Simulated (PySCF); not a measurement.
Gas-phase reaction: HPO2 + O ⇌ PO + HO2

Method: PySCF energies plus ideal-gas RRHO corrections (1 bar). † marks an energy on the PBE0/def2-TZVP geometry and frequencies; other levels use their own. Open shells (unrestricted): O (multiplicity 3), PO (multiplicity 2), HO2 (multiplicity 2); the rest are closed-shell singlets. Spin-orbit splitting is ignored; it lowers the true energy and changes the entropy of O, PO. HPO2: computed as isolated molecules; such fragments, hydroxides, amides, oligomers or adducts are transient or little studied in the gas.

BLYP/def2-TZVP† gives ΔH°(298 K) = 129 kJ.

**Question.** What do PBE0/def2-TZVP, HF/def2-TZVP†, r2SCAN/def2-TZVP† give?

**Answer.** PBE0/def2-TZVP: 173 kJ; HF/def2-TZVP†: 318 kJ; r2SCAN/def2-TZVP†: 168 kJ. For scale, ΔH°(298 K) is 129 kJ at this level, 191 kJ at ωB97M-V/def2-TZVP†, and runs from -85 to 318 kJ over the 20 levels computed.
